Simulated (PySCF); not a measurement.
Gas-phase reaction: 2 SiHCl₂ + Cl₂ + 2 O → 2 SiOCl₂ + 2 HCl

Computed with PySCF (xtb for GFN2) and rigid-rotor harmonic-oscillator thermochemistry at 1 bar. † marks an energy on the PBE0/def2-TZVP geometry and frequencies; other levels use their own. 6-31G* has spherical d functions here. Open shells (unrestricted): SiHCl₂ (multiplicity 2), O (multiplicity 3, electronic degeneracy 9); the rest are closed-shell singlets. GFN2 has no spin-polarisation term. Spin-orbit splitting is ignored; it lowers the true energy and changes the entropy of O. B3LYP is the form with VWN-RPA correlation. SiHCl₂, SiOCl₂: computed as isolated molecules; such fragments, hydroxides, amides, oligomers or adducts are transient or little studied in the gas. The harmonic model lacks anharmonicity and excited electronic states, which grow with temperature; levels with a mode under 35 cm⁻¹ are left out.

ΔH° and ΔS° at 298 K: B3LYP/6-31G* -1182 kJ, -163 J/K; GFN2-xTB -2114 kJ, -164 J/K; HF/6-31G* -669 kJ, -165 J/K; HF/def2-TZVP† -740 kJ, -163 J/K.

**Question.** With the heat capacities included, give log10 K (1 bar) at 500, 800, 1200, 1400, 2000 K from B3LYP/6-31G*, GFN2-xTB, HF/6-31G*, HF/def2-TZVP†.

**Answer.** 
```csv
T (K),B3LYP/6-31G*,GFN2-xTB,HF/6-31G*,HF/def2-TZVP†
500,115.0,212.2,61.2,68.8
800,68.6,129.2,35.0,39.7
1200,42.7,83.1,20.3,23.5
1400,35.3,69.9,16.1,18.8
2000,22.0,46.1,8.5,10.4
```
